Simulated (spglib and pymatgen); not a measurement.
**Rb$_{3}$As structure problem**

```cif
data_As2Rb6
_chemical_formula_sum 'Rb6 As2'
_space_group_name_H-M_alt 'P63/mmc'
_space_group_IT_number 194
_space_group_name_Hall '-P 6c 2c'
_cell_length_a 6.08095
_cell_length_b 6.08095
_cell_length_c 10.73272
_cell_angle_alpha 90.000
_cell_angle_beta 90.000
_cell_angle_gamma 120.000
loop_
_atom_site_label
_atom_site_type_symbol
_atom_site_symmetry_multiplicity
_atom_site_Wyckoff_symbol
_atom_site_fract_x
_atom_site_fract_y
_atom_site_fract_z
_atom_site_occupancy
Rb1 Rb 4 f 0.66667 0.33333 0.08040 1
Rb2 Rb 2 b 0.00000 0.00000 0.25000 1
As1 As 2 c 0.33333 0.66667 0.25000 1
```

**Question.** Which lines does a powder of this crystal give with Ag Kα radiation (λ = 0.560885 Å)?

**Answer.** Simulated powder pattern, Ag Kα, λ = 0.560885 Å (kinematic, ideal powder, no thermal factors, no anomalous dispersion; the 30 strongest lines at most, above 1 %, up to 2θ = 30°):

```csv
2θ (°),d (Å),I/Imax (%),hkl
5.99,5.366,5.9,(0002)
6.11,5.266,4.9,(1 0 -1 0)
8.56,3.759,26,(1 0 -1 2)
10.58,3.040,100,(1 1 -2 0)
10.88,2.959,77,(1 0 -1 3)
12.17,2.645,6.3,(1 1 -2 2)
13.47,2.391,6.9,(1 0 -1 4)
13.63,2.364,8.1,(2 0 -2 2)
15.20,2.121,32,(2 0 -2 3)
16.03,2.012,4.6,(1 1 -2 4)
17.16,1.879,3.5,(2 0 -2 4)
17.29,1.866,8.3,(2 1 -3 2)
18.04,1.789,7.9,(0006)
18.39,1.755,23,(3 0 -3 0)
18.56,1.739,36,(2 1 -3 3)
20.21,1.599,4.3,(2 1 -3 4)
20.96,1.542,30,(1 1 -2 6)
21.26,1.520,15,(2 2 -4 0)
22.96,1.409,3.5,(3 1 -4 2)
23.94,1.352,17,(3 1 -4 3)
25.25,1.283,2.2,(3 1 -4 4)
25.87,1.253,16,(3 0 -3 6)
26.24,1.236,6.3,(4 0 -4 3)
27.53,1.179,2.0,(3 2 -5 2)
27.91,1.163,5.1,(1 0 -1 9)
28.02,1.158,12,(2 2 -4 6)
28.25,1.149,12,(4 1 -5 0)
28.36,1.145,9.9,(3 2 -5 3)
29.20,1.112,2.0,(2 1 -3 8)
29.92,1.086,4.1,(2 0 -2 9)
```

Structure: Materials Project mp-7898, relaxed with DFT. By spglib and pymatgen, symprec 0.01 Å.
